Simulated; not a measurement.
Gas-phase reaction in SMILES: CCCCCSC -> CC[CH]CCSC + H atom (the C-H bond at the site shown breaks; other sites are not compared here)
Each molecule is optimised on its own at B3LYP-D3(BJ)/def2-TZVP, one conformer each, not searched for the lowest.

Quantity: bond dissociation energy (electronic energy difference), in kJ/mol. Cores are frozen in the correlated levels unless marked. Open shells are spin-unrestricted. No spin-orbit coupling. No relativistic terms. Basis-set limits of correlation are two-point, X^-3; Hartree-Fock from the larger set. The bracket is a focal-point correction in the basis named.

```
level                                                                 program  bond dissociation energy (kJ/mol)  minus last row
-------------------------------------------------------------  --------------  ---------------------------------  --------------
HF/cc-pV(D+d)Z                                                        unnamed                              342.5          -108.2
HF/cc-pV(Q+d)Z                                                        unnamed                              343.9          -106.8
PBE/def2-TZVPD                                                        unnamed                              423.8           -26.9
revPBE-D3(BJ)/def2-TZVPD                                      unnamed + dftd3                              418.5           -32.2
revPBE-D4/def2-TZVPD                                          unnamed + dftd4                              419.8           -30.9
B3LYP/def2-TZVPD                                                      unnamed                              432.9           -17.8
PBE0/def2-SVP                                                         unnamed                              428.0           -22.7
PBE0-D4/def2-TZVP                                             unnamed + dftd4                              427.2           -23.5
B2GP-PLYP/def2-TZVPD                                                  unnamed                              436.8           -13.9
RI-MP2/CBS(cc-pV(T+d)Z,cc-pV(Q+d)Z)+[CCSD(T)-MP2]/cc-pV(T+d)Z         unnamed                              450.7             0.0
```
